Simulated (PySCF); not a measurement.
Gas-phase reaction: CCl4 + 2 CH3 ⇌ C3H6 (propylene) + 2 Cl2

Method: PySCF energies (xtb for GFN2) plus ideal-gas RRHO corrections (1 bar). The comparison is the NASA 1993 polynomial table, which mixes measured and estimated data. † marks an energy on the PBE0/def2-TZVP geometry and frequencies; other levels use their own. CCSD(T) freezes the core. 6-31G* has spherical d functions here. Open shells (unrestricted): CH3 (multiplicity 2); the rest are closed-shell singlets. GFN2 has no spin-polarisation term. B3LYP is the form with VWN-RPA correlation. CCSD(T) isn't extrapolated to the basis-set limit; its ΔH°(298 K) is -147.1 kJ in def2-SVP and -166.4 kJ in def2-TZVPP. The harmonic model lacks anharmonicity and excited electronic states, which grow with temperature; levels with a mode under 35 cm⁻¹ are left out. Internal rotation in C3H6 (propylene) is treated as a harmonic vibration of one conformer, which makes the entropy rough.

ΔH° and ΔS° at 298 K: table -178 kJ, 15 J/K; B3LYP/6-31G* -170 kJ, 10 J/K; CCSD(T)/def2-SVP† -147 kJ, 11 J/K; CCSD(T)/def2-TZVPP† -166 kJ, 11 J/K; GFN2-xTB -373 kJ, 7 J/K.

Q: With the heat capacities included, give log10 K at 500, 600, 1600, 1800, 2500 K for each.

A: 
| T (K) | table | B3LYP/6-31G* | CCSD(T)/def2-SVP† | CCSD(T)/def2-TZVPP† | GFN2-xTB |
|---|---|---|---|---|---|
| 500 | 19.2 | 18.2 | 15.8 | 17.8 | 39.1 |
| 600 | 16.0 | 15.1 | 13.1 | 14.8 | 32.5 |
| 1600 | 5.9 | 5.3 | 4.6 | 5.2 | 11.6 |
| 1800 | 5.2 | 4.6 | 4.0 | 4.6 | 10.2 |
| 2500 | 3.7 | 3.2 | 2.8 | 3.2 | 7.2 |
Ten kJ in ΔG° is worth 1.04 decades in K at 500 K and 0.21 at 2500 K. Holding ΔH° and ΔS° at their 298 K values would give 4.5 (table), 4.1 (B3LYP/6-31G*), 3.7 (CCSD(T)/def2-SVP†) at 2500 K.
